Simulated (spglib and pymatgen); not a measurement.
# Mn₃Se₃O₁₀ in C2/m

```cif
data_Mn12O40Se12
_chemical_formula_sum 'Mn12 Se12 O40'
_space_group_name_H-M_alt 'C2/m'
_space_group_IT_number 12
_space_group_name_Hall '-C 2y'
_cell_length_a 15.61414
_cell_length_b 6.69790
_cell_length_c 9.68366
_cell_angle_alpha 90.000
_cell_angle_beta 119.299
_cell_angle_gamma 90.000
loop_
_atom_site_label
_atom_site_type_symbol
_atom_site_symmetry_multiplicity
_atom_site_Wyckoff_symbol
_atom_site_fract_x
_atom_site_fract_y
_atom_site_fract_z
_atom_site_occupancy
Mn1 Mn 4 f 0.25000 0.25000 0.50000 1
Mn2 Mn 4 i 0.11760 0.50000 0.08550 1
Mn3 Mn 4 e 0.25000 0.25000 0.00000 1
Se1 Se 4 i 0.02860 0.50000 0.33450 1
Se2 Se 4 i 0.13590 0.00000 0.66870 1
Se3 Se 4 i 0.11140 0.00000 0.16970 1
O1 O 4 i 0.30590 0.00000 0.01600 1
O2 O 4 i 0.21670 0.00000 0.35030 1
O3 O 4 i 0.24860 0.00000 0.66860 1
O4 O 4 i 0.01520 0.50000 0.14210 1
O5 O 8 j 0.13620 0.19590 0.08050 1
O6 O 8 j 0.10340 0.29900 0.41020 1
O7 O 8 j 0.35140 0.29890 0.21550 1
```

Question: What layers does a cut along (010) meet, and what is the surface unit cell?

Answer: Surface mesh 9.684 Å × 13.769 Å, angle 98.5°, area 131.86 Å². The stacking repeats (up to a lateral shift) every 3.349 Å. Layers (atoms within 0.1 Å grouped), per mesh:

```
layer  height (Å)       atoms  gap to next (Å)
-----  ----------  ----------  ---------------
1            0.02          O6             0.34
2            0.36         Mn4             0.34
3            0.70          O6             1.34
4            2.04  Mn2 O8 Se6             1.34
```

Coordinates from mp-28915 of the Materials Project (computed, not measured). Analysis: spglib and pymatgen, 0.01 Å.
